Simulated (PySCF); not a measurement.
Gas-phase reaction: 2 ZnCH₃ + H₂ = 2 Zn + 2 CH₄

Energies from PySCF (xtb for GFN2), thermal terms from the rigid-rotor harmonic-oscillator model, ideal gas at 1 bar. † marks an energy on the PBE0/def2-TZVP geometry and frequencies; other levels use their own. CCSD(T) freezes the core. Open shells (unrestricted): ZnCH₃ (multiplicity 2); the rest are closed-shell singlets. GFN2 has no spin-polarisation term. B3LYP is the form with VWN-RPA correlation. Zn: all electrons, no relativistic terms. ZnCH₃: computed as isolated molecules; such fragments, hydroxides, amides, oligomers or adducts are transient or little studied in the gas. CCSD(T) isn't extrapolated to the basis-set limit.

| level | ΔH°(298 K), kJ |
|---|---|
| B3LYP/def2-TZVP† | … |
| BLYP/def2-TZVP† | -331 |
| CCSD(T)/def2-TZVPP† | -303 |
| GFN2-xTB | … |
| HF/def2-TZVP† | -289 |
| M06-2X/def2-TZVP† | -291 |
| PBE0/def2-SVP† | -282 |
| PBE0/def2-TZVP | … |
| LDA/def2-TZVP† | … |
| ωB97M-V/def2-TZVP† | -305 |
| ωB97X-V/def2-TZVP† | -295 |

### Question
Fill in the missing entries.

### Answer

- B3LYP/def2-TZVP†, ΔH°(298 K), kJ: -328
- GFN2-xTB, ΔH°(298 K), kJ: -309
- PBE0/def2-TZVP, ΔH°(298 K), kJ: -290
- LDA/def2-TZVP†, ΔH°(298 K), kJ: -276
